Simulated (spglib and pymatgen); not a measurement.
# YScO3 in Pnma

Space group Pnma (No. 62); a = 5.7622 Å, b = 7.9959 Å, c = 5.4684 Å, α = β = γ = 90.00°

| atom | site | symmetry | x | y | z |
|---|---|---|---|---|---|
| Y | 4c | .m. | 0.0626 | 0.2500 | 0.0196 |
| Sc | 4b | -1 | 0.0000 | 0.0000 | 0.5000 |
| O | 4c | .m. | 0.0562 | 0.7500 | 0.3710 |
| O | 8d | 1 | 0.3081 | 0.0660 | 0.3099 |

Question: List all atoms of the conventional cell.

Answer: 20 atoms, in fractional coordinates:

| atom | x | y | z |
|---|---|---|---|
| Y | 0.0626 | 0.2500 | 0.0196 |
| Y | 0.4374 | 0.7500 | 0.5196 |
| Y | 0.5626 | 0.2500 | 0.4804 |
| Y | 0.9374 | 0.7500 | 0.9804 |
| Sc | 0.0000 | 0.0000 | 0.5000 |
| Sc | 0.0000 | 0.5000 | 0.5000 |
| Sc | 0.5000 | 0.0000 | 0.0000 |
| Sc | 0.5000 | 0.5000 | 0.0000 |
| O | 0.0562 | 0.7500 | 0.3710 |
| O | 0.4438 | 0.2500 | 0.8710 |
| O | 0.5562 | 0.7500 | 0.1290 |
| O | 0.9438 | 0.2500 | 0.6290 |
| O | 0.1919 | 0.5660 | 0.8099 |
| O | 0.1919 | 0.9340 | 0.8099 |
| O | 0.3081 | 0.0660 | 0.3099 |
| O | 0.3081 | 0.4340 | 0.3099 |
| O | 0.6919 | 0.5660 | 0.6901 |
| O | 0.6919 | 0.9340 | 0.6901 |
| O | 0.8081 | 0.0660 | 0.1901 |
| O | 0.8081 | 0.4340 | 0.1901 |

The structure is the DFT-relaxed one (GGA, GGA+U or r2SCAN) of Materials Project entry mp-755165. (spglib and pymatgen; tolerance 0.01 Å.)
